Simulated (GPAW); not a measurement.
A self-consistent single point of NiS₂ (P1, 3 atoms in the cell) with GPAW

Method of the run: PBEsol, GPAW PAW datasets PBEsol (made by gpaw-setup) (plane waves; GPAW).

The input file:

```python
from ase import Atoms
from ase.units import GPa
from gpaw import GPAW

atoms = Atoms(['Ni', 'S', 'S'],
              cell=[[0.000000, 2.846730, 2.846730],
                    [2.846730, 0.000000, 2.846730],
                    [2.846730, 2.846730, 0.000000]],
              scaled_positions=[[-0.005986, 0.008465, -0.022288],
                                [0.248370, 0.236394, 0.275658],
                                [0.757615, 0.755141, 0.746631]],
              pbc=True)

atoms.set_initial_magnetic_moments([2.0, 0.0, 0.0])

calc = GPAW(spinpol=True,
            mode={'name': 'pw', 'ecut': 850},
            xc='PBEsol',
            kpts=(5, 5, 5),
            occupations={'name': 'methfessel-paxton', 'width': 0.1, 'order': 0},
            nbands=-11,
            symmetry={'symmorphic': False, 'tolerance': 0.0005},
            maxiter=100,
            txt='-')

atoms.calc = calc

energy = atoms.get_potential_energy()
print('Energy (eV):', round(energy, 6))
forces = atoms.get_forces()
print('Forces (eV/Ang):')
print(forces.round(5))
stress = atoms.get_stress()
print('Stress (GPa, Voigt):', (stress / GPa).round(4))
```

The program printed (abridged):

```
Input parameters:
  kpts: [5 5 5]
  maxiter: 100
  mode: {ecut: 850,
         name: pw}
  nbands: -11
  occupations: {name: methfessel-paxton,
                order: 0,
                width: 0.1}
  spinpol: True
  symmetry: {symmorphic: False,
             tolerance: 0.0005}
  xc: PBEsol

species:
  Ni:
    name: Nickel
    Z: 28.0
    valence: 16
    core: 12
    charge: 0.0
    file: Ni.PBEsol.gz

    # Using partial waves for Ni as LCAO basis

  S:
    name: Sulfur
    Z: 16.0
    valence: 6
    core: 10
    charge: 0.0
    file: S.PBEsol.gz

    # Using partial waves for S as LCAO basis

Reference energy: -63012.987490  # eV

Spin-polarized calculation.
Initial magnetic moment: 2.000000

Convergence criteria:
 Maximum [total energy] change in last 3 cyles: 0.0005 eV / valence electron
 Maximum integral of absolute [dens]ity change: 0.0001 electrons / valence electron
 Maximum integral of absolute [eigenst]ate change: 4e-08 eV^2 / valence electron
 Maximum number of scf [iter]ations: 100

Symmetries present (total): 1
Symmetries with fractional translations: 0
125 k-points: 5 x 5 x 5 Monkhorst-Pack grid
63 k-points in the irreducible part of the Brillouin zone
       k-points in crystal coordinates                weights
   0:     0.00000000    0.00000000    0.00000000          1/125
   1:     0.00000000    0.00000000    0.20000000          2/125
   2:     0.00000000    0.00000000    0.40000000          2/125
   [... 7 lines left out ...]
          ...
  62:     0.40000000    0.40000000    0.40000000          2/125

Wave functions: Plane wave expansion
  Cutoff energy: 850.000 eV
  Number of coefficients (min, max): 2583, 2637
  Pulay-stress correction: 0.000000 eV/Ang^3 (de/decut=0.000000)

Occupation numbers: Methfessel-Paxton:
  width: 0.1000  # eV
  order: 0

Eigensolver

Densities:
  Coarse grid: 28*28*28 grid
  Fine grid: 56*56*56 grid
  Total Charge: 0.000000

Density mixing:
  Method: difference
  Backend: pulay
  Linear mixing parameter: 0.05
  old densities: 5
  Damping of long wavelength oscillations: 50

Hamiltonian:
  XC and Coulomb potentials evaluated on a 56*56*56 grid
  External potential:
    NoExternalPotential

XC parameters: PBEsol with 2 nearest neighbor stencil

Number of atoms: 3
Number of atomic orbitals: 20
Number of bands in calculation: 26
Number of valence electrons: 28
Bands to converge: occupied

Density initialized from atomic densities
  20 bands from LCAO basis set
  6 bands from random numbers

Atomic positions and initial magnetic moments

Positions:
   0 Ni    -0.039350   -0.080488    0.007057    ( 0.0000,  0.0000,  2.0000)
   1 S      1.457674    1.491766    1.379992    ( 0.0000,  0.0000,  0.0000)
   2 S      4.275139    4.282182    4.306408    ( 0.0000,  0.0000,  0.0000)

Unit cell:
           periodic     x           y           z      points  spacing
  1. axis:    yes    0.000000    2.846730    2.846730    28     0.1174
  2. axis:    yes    2.846730    0.000000    2.846730    28     0.1174
  3. axis:    yes    2.846730    2.846730    0.000000    28     0.1174

  Lengths:   4.025884   4.025884   4.025884
  Angles:   60.000000  60.000000  60.000000

Effective grid spacing dv^(1/3) = 0.1281

     iter     time        total  log10-change:  magmom
                         energy   eigst   dens
iter:   1 --:--:--   -16.729268                   +2.0008
iter:   2 --:--:--   -16.609112   -0.85  -1.40    +1.0390
iter:   3 --:--:--   -16.378587   -1.57  -1.49    +0.5658
iter:   4 --:--:--   -16.672804   -2.03  -1.59    +0.5728
iter:   5 --:--:--   -16.331377   -1.98  -1.53    +0.4868
iter:   6 --:--:--   -16.351425   -3.20  -2.16    +0.4773
iter:   7 --:--:--   -16.323292   -3.13  -2.02    +0.4938
iter:   8 --:--:--   -16.322951   -3.78  -2.58    +0.4897
iter:   9 --:--:--   -16.321252c  -4.97  -2.65    +0.4928
iter:  10 --:--:--   -16.320425c  -4.71  -2.91    +0.4940
iter:  11 --:--:--   -16.320426c  -6.29  -3.43    +0.4949
iter:  12 --:--:--   -16.320375c  -5.34  -3.50    +0.4877
iter:  13 --:--:--   -16.320362c  -6.20  -3.54    +0.4874
iter:  14 --:--:--   -16.320355c  -7.33  -4.02c   +0.4858
iter:  15 --:--:--   -16.320345c  -7.52c -4.05c   +0.4843

Converged after 15 iterations.

Dipole moment: (0.684159, 1.489185, -0.137912) |e|*Ang

Total magnetic moment: (0.000000, 0.000000, 0.484334)
Local magnetic moments:
   0 Ni ( 0.000000,  0.000000,  0.328768)
   1 S  ( 0.000000,  0.000000,  0.053577)
   2 S  ( 0.000000,  0.000000,  0.050509)

Energy contributions relative to reference atoms: (reference = -63012.987490)

Kinetic:        +12.067443
Potential:      -10.205549
External:        +0.000000
XC:             -18.588402
Entropy (-ST):   -0.017091
Local:           +0.414709
SIC:             +0.000000
--------------------------
Free energy:    -16.328890
Extrapolated:   -16.320345

Spin contamination: 0.011205 electrons
Showing only first 2 kpts
                      Up                     Down
 Kpt  Band  Eigenvalues  Occupancy  Eigenvalues  Occupancy
  0    12      7.25046    1.00000      7.34132    1.00000
  0    13      7.45876    1.00000      7.80187    0.59445
  0    14      7.46482    1.00000      7.82521    0.46372
  0    15      7.49093    1.00000      7.82743    0.45126

  1    12      6.42448    1.00000      6.63011    1.00000
  1    13      7.31986    1.00000      7.57068    0.99977
  1    14      7.62356    0.99712      7.90579    0.10923
  1    15      7.73690    0.87651      8.00902    0.00357

Fermi level: 7.81877

No gap
No difference between direct/indirect transitions
Energy (eV): -16.320345

Forces in eV/Ang:
  0 Ni    0.07275    0.00742   -0.05307
  1 S    -0.11743   -0.11814    0.22843
  2 S     0.04669    0.11058   -0.17779

Stress tensor:
     0.024495    -0.000682    -0.000432
    -0.000682     0.025454    -0.000241
    -0.000432    -0.000241     0.024281
Stress (GPa, Voigt): [ 3.9245  4.0781  3.8903 -0.0386 -0.0693 -0.1093]
```

The run converged in 15 iterations. GPAW prints stress with tension positive.

The starting cell comes from a database of computed structures (which also holds hypothetical and non-ambient phases and stackings), without a prior relaxation at this level. Its atoms were displaced at random from the sites of space group no. 225. The moments shrank to a small part of their start, a low-spin state that need not be the lowest. With a pressure of about -4 GPa the cell is away from its equilibrium volume at this level.

Cost on one core of a shared machine: roughly 90 s.
